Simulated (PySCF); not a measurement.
Gas-phase reaction: Ga2H6 + Br2 = 2 GaBr + 6 H

Computed with PySCF and rigid-rotor harmonic-oscillator thermochemistry at 1 bar. † marks an energy on the PBE0/def2-TZVP geometry and frequencies; other levels use their own. 6-31G* has spherical d functions here. Open shells (unrestricted): H (multiplicity 2); the rest are closed-shell singlets. B3LYP is the form with VWN-RPA correlation. Br, Ga: all electrons, no relativistic terms. Ga2H6: computed as isolated molecules; such fragments, hydroxides, amides, oligomers or adducts are transient or little studied in the gas. The harmonic model lacks anharmonicity and excited electronic states, which grow with temperature; levels with a mode under 35 cm⁻¹ are left out.

ΔH° and ΔS° at 298 K: B3LYP/6-31G* 995 kJ, 648 J/K; BLYP/def2-TZVP† 983 kJ, 650 J/K; HF/def2-TZVP† 691 kJ, 650 J/K; M06-2X/def2-TZVP† 1018 kJ, 650 J/K; PBE0/def2-TZVP 1014 kJ, 650 J/K.

Problem. With the heat capacities included, give log10 K (1 bar) at 500, 1000, 1200, 1400, 1600 K from B3LYP/6-31G*, BLYP/def2-TZVP†, HF/def2-TZVP†, M06-2X/def2-TZVP†, PBE0/def2-TZVP.

Solution. 
```csv
T (K),B3LYP/6-31G*,BLYP/def2-TZVP†,HF/def2-TZVP†,M06-2X/def2-TZVP†,PBE0/def2-TZVP
500,-69.7,-68.4,-37.8,-72.0,-71.6
1000,-16.8,-16.0,-0.8,-17.8,-17.7
1200,-7.9,-7.2,5.5,-8.8,-8.6
1400,-1.6,-1.0,9.9,-2.3,-2.1
1600,3.2,3.7,13.3,2.6,2.7
```
